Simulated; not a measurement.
A self-consistent single point of MoS₂ (P3m1, 6 atoms in the cell) with the unnamed code

Level of theory: PBE (plane waves, PAW; the unnamed code).

Input:

Input for the unnamed code:
```yaml
crystal:
  lattice:
    - [1.572100, -2.722957, 0.000000]
    - [1.572100, 2.722957, 0.000000]
    - [0.000000, 0.000000, 12.238500]
  atoms:
    - { symbol: Mo, position: [0.333333, 0.666667, 0.254085] }
    - { symbol: Mo, position: [0.666667, 0.333333, 0.750000] }
    - { symbol: S, position: [0.333333, 0.666667, 0.879000] }
    - { symbol: S, position: [0.666667, 0.333333, 0.379000] }
    - { symbol: S, position: [0.666667, 0.333333, 0.121000] }
    - { symbol: S, position: [0.333333, 0.666667, 0.621000] }
basis:
  ecutwfc: 30.9 Ry
kpoints:
  mp_grid: { grid: [9, 9, 2] }
hamiltonian:
  xc: pbe
  pseudopotentials: { kind: paw }
scf:
  occupations: { method: fermi_dirac, width: 0.0007 Ry }
output:
  forces: true
  eigenvalues: true
  stress: true
```

The program printed (abridged):

```
WARN the atoms were moved onto the symmetric positions of the space group found under crystal.symmetry.tolerance 1.0e-5 (fractional …
WARN dft: RAYON_NUM_THREADS=1 ignored (pool sized by the plan → 1); use --threads N
Pseudopotentials: kind: paw
Pseudopotential: Mo, paw, valence charge 14
Pseudopotential: S, paw, valence charge 6
Crystal: 6 atoms, lattice volume = 104.780 Å³
Basis set: ecut = 420.4159175005146 eV, 2009 PW (Γ), exchange–correlation on 48×48×180 points (8 copies of the dense FFT grid, shifted against one another)
Bands: 32, of which v1, the nominal top of the filled ones, is band 26 counted from 1 (25 counted from 0)
Symmetry: 6 space group operations
Space group: P3m1 (ITA 156), of the structure as read, at distance tolerance 4.7e-5 Å
k-points: 24 of 162 (time reversal used)
Initial density: superposition of atomic densities (neutral atoms: chi_scale 0, normalization atom), corrected by the library's trained network
Initial wavefunctions: pseudopotential atomic-orbital guess
Eigensolver: davidson
Functional: x = pbe(κ = 0.804, μ = 0.2195149727645171), c = pbe(β = 0.06672455060314922)
SCF iter   1: F=—  HF=-13525.438847 eV  |F-HF|=—  |Δ(HF+E_count)|=         —  Δρ=5.63e-3  dr2=9.45e-3  ethr=1.77e-3  ⟨swp⟩=7.1  Hψ=3407  notcnv=0
all-band conjugate gradients solve this SCF's bands
preconditioner: auto → Resta (q_TF=auto, 2.428 Å⁻¹)
SCF iter   2: F=—  HF=-13525.447480 eV  |F-HF|=—  |Δ(HF+E_count)|=   8.63e-3  Δρ=3.22e-3  dr2=2.60e-3  ethr=1.82e-5  ⟨swp⟩=2.0  Hψ=1490  notcnv=0  defer=37
SCF iter   3: F=—  HF=-13525.452272 eV  |F-HF|=—  |Δ(HF+E_count)|=   4.79e-3  Δρ=9.91e-4  dr2=2.03e-3  ethr=5.00e-6  ⟨swp⟩=2.1  Hψ=1201  notcnv=0  defer=37
SCF iter   4: F=—  HF=-13525.452136 eV  |F-HF|=—  |Δ(HF+E_count)|=   1.36e-4  Δρ=1.25e-4  dr2=1.59e-5  ethr=3.91e-6  ⟨swp⟩=2.0  Hψ=1096  notcnv=0  defer=37
SCF iter   5: F=—  HF=-13525.452250 eV  |F-HF|=—  |Δ(HF+E_count)|=   1.15e-4  Δρ=6.13e-5  dr2=3.68e-6  ethr=3.07e-8  ⟨swp⟩=2.1  Hψ=1096  notcnv=0  defer=37
SCF iter   6: F=—  HF=-13525.452253 eV  |F-HF|=—  |Δ(HF+E_count)|=   2.51e-6  Δρ=1.48e-5  dr2=7.05e-7  ethr=7.08e-9  ⟨swp⟩=2.0  Hψ=1067  notcnv=0  defer=37
SCF iter   7: F=-13525.452253 eV  HF=-13525.452253 eV  |F-HF|=9.14e-9  |Δ(HF+E_count)|=   8.15e-9  Δρ=6.65e-6  dr2=7.50e-8  ethr=1.92e-10  ⟨swp⟩=7.0  Hψ=3203  notcnv=0
SCF 1 converged in 7 iterations: F = -13525.452253 eV  dr2 = 7.50e-8
SCF converged after 7 iterations
Free energy (F): -13525.452253 eV
Harris-Foulkes:  -13525.452253 eV  (|F-HF|=9.14e-9)
Internal energy: -13525.452253 eV  (E = F + TS)
E sigma→0 (E₀):  -13525.452253 eV
Fermi energy:    11.685241 eV
--- Per-component energies (eV) ---
  E_band       = -293.759646
  E_kinetic    = 1313.468664
  E_local      = -3826.195285  (includes V_loc(G=0)·N_el)
  E_nonlocal   = 398.481299
  E_hartree    = 1469.115441
  E_xc         = -757.690730
  E_vxc        = -810.968065  (∫ρ·V_xc dr)
  E_paw        = -8803.121921  (= ΣΔE_a)
  E_vpaw       = -306.766541  (= ΣTr[D̂ρ^β])
  E_aug_tail   = 0.000080  (compensation charges beyond the density's cutoff)
  E_ewald      = -3319.509801
  E_smearing   = -0.000000  (= −TS)
  E_closure    = 0.000000  (closes the sum)
  Σ components = -13525.452253   (vs F -13525.452253, Δ=0.00e0)
--- Forces (eV/Å), atoms counted from 1 ---
  atom   1  Mo    -0.00000000    -0.00000000    -1.49527063
  atom   2  Mo     0.00000000     0.00000000     0.01145503
  atom   3  S     -0.00000000     0.00000000    -0.18835634
  atom   4  S      0.00000000     0.00000000     0.59556511
  atom   5  S      0.00000000     0.00000000     0.88520686
  atom   6  S      0.00000000     0.00000000     0.19136775
  max |Σ_I F_I| component: 3.22e-5 eV/Å
--- Stress (GPa, compression-positive) ---
        3.969716       0.000000       0.000000
        0.000000       3.969716       0.000000
        0.000000       0.000000       1.891454
  P = ⅓ Tr σ = 3.2770 GPa (32.770 kbar)
  The stress holds the Pulay correction. Without it, at fixed plane waves, as pw.x and ABINIT print it: P = 3.2582 GPa
--- Band table (eV; the first three rows and the last of 24) ---
  k-point 0: bands = ["-50.2340", "-50.2330", "-24.3957", "-24.3940", "-24.1431", "-24.1431", "-24.1407", "-24.1407", "-3.7746", "-3.4591", "-2.6001", "-2.0921", "4.2981", "5.4280", "7.6034", "8.0259", "8.0259", "8.0767", "8.0767", "9.1772", [...]
  k-point 1: bands = ["-50.2340", "-50.2330", "-24.3957", "-24.3940", "-24.1431", "-24.1431", "-24.1407", "-24.1407", "-3.6531", "-3.6360", "-2.3334", "-2.3100", "4.7427", "4.7919", "8.0268", "8.0268", "8.0755", "8.0755", "8.4932", "8.6861", [...]
  k-point 2: bands = ["-50.2289", "-50.2279", "-24.3858", "-24.3841", "-24.1934", "-24.1909", "-24.1545", "-24.1521", "-3.5840", "-3.2720", "-2.5046", "-2.0227", "4.5148", "5.6373", "7.2838", "7.6359", "7.6773", "8.1984", "8.2730", "8.5343", [...]
  k-point 23: bands = ["-50.1846", "-50.1837", "-24.4571", "-24.4538", "-24.4110", "-24.4082", "-24.2999", "-24.2984", "-1.4443", "-1.3352", "-1.3282", "-1.2244", "5.0595", "5.0866", "5.8551", "5.8575", "6.4426", "6.4717", "6.7879", "6.7917", [...]
```

The run converged in 7 iterations.

The starting cell has typed, rounded lattice constants, without a prior relaxation at this level. Its lattice was rescaled by up to half a per cent. One atom was moved a little off its site on purpose. With a pressure of about 3 GPa the cell is away from its equilibrium volume at this level. Forces in this geometry exceed 1 eV/Å. The unnamed code's pressure includes its estimate of the finite-basis (Pulay) stress.
